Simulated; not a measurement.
## Quick settings and what they miss: Mo2WSe4S2 (P1, 9 atoms in the cell)

Self-consistent single point.

```
CELL_PARAMETERS angstrom
      3.27896     0.00000     0.00000
     -1.63948     2.83966     0.00000
      0.00000     0.00000    30.19732
ATOMIC_POSITIONS crystal
  Mo 0.68395 0.33957 0.11487
  Mo 0.65908 0.32753 0.57783
  W  0.99244 0.00625 0.34642
  Se 0.66171 0.32603 0.40397
  Se 0.98996 0.00056 0.52230
  Se 0.00832 0.00779 0.63472
  Se 0.67138 0.33260 0.29119
  S  0.99377 0.99685 0.06479
  S  0.00605 0.99617 0.16674
```

Level of theory: LDA (PW92), default PAW files made with PBE (plane waves).

Base settings: basis.ecutwfc = 420 eV; kpoints.mp_grid.grid = 5 5 1; hamiltonian.xc = lda; hamiltonian.pseudopotentials = {kind: paw} (the program's default PAW files); scf.occupations.method = gaussian; scf.occupations.width = 0.05 eV.

Tight run (finer mesh or higher cutoff; not a proven limit): basis.ecutwfc: 420 eV → 590 eV; kpoints.mp_grid.grid: 5 5 1 → 7 7 2; scf.convergence.dr2_threshold: default (1e-07 eV) → 1e-09 eV. It gave top of the valence band (on the code's own zero) 5.09 eV; gap on the k-point mesh 0.91 eV; pressure -4.89 GPa; largest force (vector length) 1.270 eV/Å.

Quick runs, as changes from the base:
- A: the base itself
- B: basis.ecutwfc: 420 eV → 250 eV; kpoints.mp_grid.grid: 5 5 1 → 3 3 3; scf.occupations.width: 0.05 eV → 0.136 eV; kpoints.mp_grid.shift: default → 0.5 0.5 0.5
- C: kpoints.mp_grid.grid: 5 5 1 → 4 4 4; scf.occupations.method: gaussian → cold; scf.occupations.width: 0.05 eV → 0.2 eV; width narrowed by the program to 0.1550 eV
- D: basis.ecutwfc: 420 eV → 295 eV; kpoints.mp_grid.grid: 5 5 1 → 4 4 4

Gaps are read on each run's own mesh, which may miss the band edges.

The count of work is k-points × plane waves × bands × iterations; it is no time. 

Pressures in the table are the program's without its Pulay estimate, at a fixed set of plane waves; the tight run's value above holds the estimate.

The starting cell comes from a database of computed structures (which also holds hypothetical and non-ambient phases and stackings), without a prior relaxation at this level. Its atoms were displaced at random from the sites of space group no. 156. Spin-orbit coupling is off. In the base run, with a pressure of about -5 GPa the cell is away from its equilibrium volume at this level. In the base run, forces exceed 1 eV/Å.

```tsv
run	energy less tight (meV/atom)	pressure less tight (GPa)	largest miss in a force vector (eV/Å)	gap on the mesh less tight (eV)	count of work / tight
A	1.4	0.01	0.005	0.095	0.12
B	393.1	-13.81	0.340	0.596	0.061
C	-16.3	-0.18	0.070	0.285	0.40
D	30.6	-2.49	0.063	0.291	0.20
```

Among the runs at the tight run's level, the energy misses run from 1.4 to 393.1 meV/atom.

Left out of this page: 1 run of the series outside the window shown, repeating another row's setting, or not comparable; 1 run of the series unsound by tests on forces, stress, charge or solver warnings.

Keys are those of the program.
